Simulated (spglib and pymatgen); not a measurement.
```cif
data_F24Rb12Rh4
_chemical_formula_sum 'Rb12 Rh4 F24'
_space_group_name_H-M_alt 'Fm-3m'
_space_group_IT_number 225
_space_group_name_Hall '-F 4 2 3'
_cell_length_a 9.11296
_cell_length_b 9.11296
_cell_length_c 9.11296
_cell_angle_alpha 90.000
_cell_angle_beta 90.000
_cell_angle_gamma 90.000
loop_
_atom_site_label
_atom_site_type_symbol
_atom_site_symmetry_multiplicity
_atom_site_Wyckoff_symbol
_atom_site_fract_x
_atom_site_fract_y
_atom_site_fract_z
_atom_site_occupancy
Rb1 Rb 8 c 0.25000 0.25000 0.25000 1
Rb2 Rb 4 b 0.50000 0.50000 0.50000 1
Rh1 Rh 4 a 0.00000 0.00000 0.00000 1
F1 F 24 e 0.00000 0.00000 0.21745 1
```

Q: Decompose the zone-centre vibrations into irreducible representations and say which are IR or Raman active.

A: Point group m-3m, 10 atoms in the primitive cell, 30 modes. Γ = A1g + Eg + T1g + 2T2g + 5T1u + T2u. Acoustic: T1u. IR active: 4T1u. Raman active: A1g + Eg + 2T2g. Silent: T1g + T2u. (Labels as in phonopy's character tables, standard setting.)

The structure is the DFT-relaxed one (GGA, GGA+U or r2SCAN) of Materials Project entry mp-1113824. By spglib and pymatgen, symprec 0.01 Å.
